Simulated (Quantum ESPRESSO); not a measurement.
**Worked example: self-consistent single point of Li2S (I4mm, 3 atoms in the cell) in Quantum ESPRESSO**

Level of theory: LDA (PW92), PseudoDojo standard norm-conserving (LDA) pseudopotentials (plane waves; Quantum ESPRESSO).

Input:

```fortran
&CONTROL
  calculation = 'scf'
  outdir = './out'
  pseudo_dir = './'
  verbosity = 'high'
  tprnfor = .true.
  tstress = .true.
/
&SYSTEM
  ibrav = 7
  celldm(1) = 7.6050658485
  celldm(3) = 1.414213562373
  nat = 3
  ntyp = 2
  ecutwfc = 75
  occupations = 'smearing'
  smearing = 'fermi-dirac'
  degauss = 0.000734986
/
&ELECTRONS
  conv_thr = 1.0d-9
  mixing_beta = 0.3
/
ATOMIC_SPECIES
Li     6.9400  Li.upf
S     32.0600  S.upf
ATOMIC_POSITIONS {crystal}
Li    0.5000000000   -0.2500000000    0.2500000000
Li    1.5000000000   -0.7500000000    0.7500000000
S     0.0175700000   -0.0087850000   -0.0087850000
K_POINTS {automatic}
7 7 7  0 0 0
```

The program printed (abridged):

```
     G-vector sticks info
     --------------------
     sticks:   dense  smooth     PW     G-vecs:    dense   smooth      PW
     Sum        1189    1189    349                27317    27317    4285

     bravais-lattice index     =            7
     lattice parameter (alat)  =       7.6051  a.u.
     unit-cell volume          =     311.0240 (a.u.)^3
     number of atoms/cell      =            3
     number of atomic types    =            2
     number of electrons       =        12.00
     number of Kohn-Sham states=           10
     kinetic-energy cutoff     =      75.0000  Ry
     charge density cutoff     =     300.0000  Ry
     scf convergence threshold =      1.0E-09
     mixing beta               =       0.3000
     number of iterations used =            8  plain     mixing
     Exchange-correlation= SLA  PW   NOGX NOGC
                           (   1   4   0   0   0   0   0)

     crystal axes: (cart. coord. in units of alat)
               a(1) = (   0.500000  -0.500000   0.707107 )
               a(2) = (   0.500000   0.500000   0.707107 )
               a(3) = (  -0.500000  -0.500000   0.707107 )

     reciprocal axes: (cart. coord. in units 2 pi/alat)
               b(1) = (  1.000000 -1.000000  0.000000 )
               b(2) = (  0.000000  1.000000  0.707107 )
               b(3) = ( -1.000000  0.000000  0.707107 )

     ./Li.upf
     Pseudo is Norm-conserving, Zval =  3.0
     Using radial grid of 1944 points,  4 beta functions with:

     ./S.upf
     Pseudo is Norm-conserving + core correction, Zval =  6.0
     Using radial grid of 1132 points,  6 beta functions with:

     atomic species   valence    mass     pseudopotential
     Li                3.00     6.94000     Li( 1.00)
     S                 6.00    32.06000     S ( 1.00)

      4 Sym. Ops. (no inversion) found

     point group C_2v (mm2)
     there are  4 classes
   Cartesian axes

     site n.     atom                  positions (alat units)
         1        Li     tau(   1) = (   0.0000000  -0.5000000   0.3535534  )
         2        Li     tau(   2) = (   0.0000000  -1.5000000   1.0606602  )
         3        S      tau(   3) = (   0.0087850  -0.0087850   0.0000000  )

   Crystallographic axes

     site n.     atom                  positions (cryst. coord.)
         1        Li     tau(   1) = (  0.5000000 -0.2500000  0.2500000  )
         2        Li     tau(   2) = (  1.5000000 -0.7500000  0.7500000  )
         3        S      tau(   3) = (  0.0175700 -0.0087850 -0.0087850  )

     number of k points=    64  Fermi-Dirac smearing, width (Ry)=  0.0007
                       cart. coord. in units 2pi/alat
        k(    1) = (   0.0000000   0.0000000   0.0000000), wk =   0.0058309
        k(    2) = (  -0.1428571   0.0000000   0.1010153), wk =   0.0466472
        k(    3) = (  -0.2857143   0.0000000   0.2020305), wk =   0.0466472
   [... 61 lines left out ...]

     Dense  grid:    27317 G-vectors     FFT dimensions: (  45,  45,  45)

     Initial potential from superposition of free atoms

     starting charge      11.9907, renormalised to      12.0000

     Self-consistent Calculation

     iteration #  1     ecut=    75.00 Ry     beta= 0.30
     Davidson diagonalization with overlap

---- Real-time Memory Report at c_bands before calling an iterative solver
            87 MiB given to the printing process from OS
            58 MiB allocation reported by mallinfo(arena+hblkhd)
------------------
     ethr =  1.00E-02,  avg # of iterations =  5.7

     Threshold (ethr) on eigenvalues was too large:
     Diagonalizing with lowered threshold

     Davidson diagonalization with overlap

---- Real-time Memory Report at c_bands before calling an iterative solver
            91 MiB given to the printing process from OS
            59 MiB allocation reported by mallinfo(arena+hblkhd)
------------------
     ethr =  6.20E-04,  avg # of iterations =  1.5

     total energy              =     -50.88811415 Ry
     estimated scf accuracy    <       0.07416020 Ry

     iteration #  2     ecut=    75.00 Ry     beta= 0.30
     Davidson diagonalization with overlap

---- Real-time Memory Report at c_bands before calling an iterative solver
            94 MiB given to the printing process from OS
            66 MiB allocation reported by mallinfo(arena+hblkhd)
------------------
     ethr =  6.18E-04,  avg # of iterations =  1.4

     total energy              =     -50.88861060 Ry
     estimated scf accuracy    <       0.01440250 Ry

     iteration #  3     ecut=    75.00 Ry     beta= 0.30
     Davidson diagonalization with overlap

---- Real-time Memory Report at c_bands before calling an iterative solver
            94 MiB given to the printing process from OS
            67 MiB allocation reported by mallinfo(arena+hblkhd)
------------------
     ethr =  1.20E-04,  avg # of iterations =  2.9

     total energy              =     -50.88990885 Ry
     estimated scf accuracy    <       0.00210275 Ry

   [... 4 blocks of this kind left out ...]

     iteration #  8     ecut=    75.00 Ry     beta= 0.30
     Davidson diagonalization with overlap

---- Real-time Memory Report at c_bands before calling an iterative solver
            98 MiB given to the printing process from OS
            71 MiB allocation reported by mallinfo(arena+hblkhd)
------------------
     ethr =  1.03E-08,  avg # of iterations =  2.0

     total energy              =     -50.88999640 Ry
     estimated scf accuracy    <       0.00000001 Ry

     iteration #  9     ecut=    75.00 Ry     beta= 0.30
     Davidson diagonalization with overlap

---- Real-time Memory Report at c_bands before calling an iterative solver
           100 MiB given to the printing process from OS
            72 MiB allocation reported by mallinfo(arena+hblkhd)
------------------
     ethr =  9.73E-11,  avg # of iterations =  2.0

     End of self-consistent calculation

          k = 0.0000 0.0000 0.0000 (  3479 PWs)   bands (ev):

   -41.0627 -41.0137  -8.8840   2.1072   2.1072   2.1146   6.1805   8.1279
     8.1317   8.1317

     occupation numbers
     1.0000   1.0000   1.0000   1.0000   1.0000   1.0000   0.0000   0.0000
     0.0000   0.0000

          k =-0.1429 0.0000 0.1010 (  3422 PWs)   bands (ev):

   -41.0601 -41.0160  -8.8110   1.3388   1.9909   1.9968   6.7151   8.3990
     8.4281   8.6266

     occupation numbers
     1.0000   1.0000   1.0000   1.0000   1.0000   1.0000   0.0000   0.0000
     0.0000   0.0000

   [... 62 blocks of this kind left out ...]

     the Fermi energy is     2.5395 ev

!    total energy              =     -50.88999640 Ry
     estimated scf accuracy    <          4.4E-10 Ry
     smearing contrib. (-TS)   =       0.00000000 Ry
     internal energy E=F+TS    =     -50.88999640 Ry

     The total energy is F=E-TS. E is the sum of the following terms:
     one-electron contribution =     -17.30848080 Ry
     hartree contribution      =       9.45255087 Ry
     xc contribution           =     -12.82625913 Ry
     ewald contribution        =     -30.20780734 Ry

     convergence has been achieved in   9 iterations

     Forces acting on atoms (cartesian axes, Ry/au):

     atom    1 type  1   force =     0.00241163   -0.00241163    0.00000000
     atom    2 type  1   force =     0.00241163   -0.00241163    0.00000000
     atom    3 type  2   force =    -0.00482327    0.00482327    0.00000000

     Total force =     0.008354     Total SCF correction =     0.000003

          total   stress  (Ry/bohr**3)                   (kbar)     P=      -26.41
  -0.00017994   0.00000127   0.00000000          -26.47        0.19        0.00
   0.00000127  -0.00017994   0.00000000            0.19      -26.47        0.00
   0.00000000   0.00000000  -0.00017867            0.00        0.00      -26.28

   JOB DONE.
```

The run converged in 9 iterations.

The starting cell has typed, rounded lattice constants, without a prior relaxation at this level. Its lattice was rescaled by up to half a per cent. One atom was moved a little off its site on purpose.

Cost on one core of a shared machine: roughly 30 s.
